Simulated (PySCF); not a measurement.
Gas-phase reaction: Ge2H6 + S2 = 2 GeS + 3 H2

Computed with PySCF and rigid-rotor harmonic-oscillator thermochemistry at 1 bar. † marks an energy on the PBE0/def2-TZVP geometry and frequencies; other levels use their own. CCSD(T) freezes the core. 6-31G* has spherical d functions here. Open shells (unrestricted): S2 (multiplicity 3); the rest are closed-shell singlets. B3LYP is the form with VWN-RPA correlation. Ge: all electrons, no relativistic terms. CCSD(T) isn't extrapolated to the basis-set limit; its ΔH°(298 K) is -45.7 kJ in def2-SVP and -20.9 kJ in def2-TZVPP. The harmonic model lacks anharmonicity and excited electronic states, which grow with temperature; levels with a mode under 35 cm⁻¹ are left out. Internal rotation in Ge2H6 is treated as a harmonic vibration of one conformer, which makes the entropy rough. Warning, large T1 diagnostic: GeS (CCSD(T)/def2-SVP†).

ΔH° and ΔS° at 298 K: B3LYP/6-31G* -76 kJ, 333 J/K; B3LYP/def2-TZVP† -56 kJ, 334 J/K; CCSD(T)/def2-SVP† -46 kJ, 334 J/K; HF/6-31G* 21 kJ, 336 J/K.

Question: With the heat capacities included, give log10 K (1 bar) at 500, 600, 1000, 1400, 1600 K from B3LYP/6-31G*, B3LYP/def2-TZVP†, CCSD(T)/def2-SVP†, HF/6-31G*.

Answer: 
```csv
T (K),B3LYP/6-31G*,B3LYP/def2-TZVP†,CCSD(T)/def2-SVP†,HF/6-31G*
500,25.5,23.5,22.4,15.5
600,24.2,22.6,21.7,16.0
1000,21.7,20.8,20.2,16.9
1400,20.5,19.9,19.5,17.2
1600,20.1,19.5,19.2,17.3
```
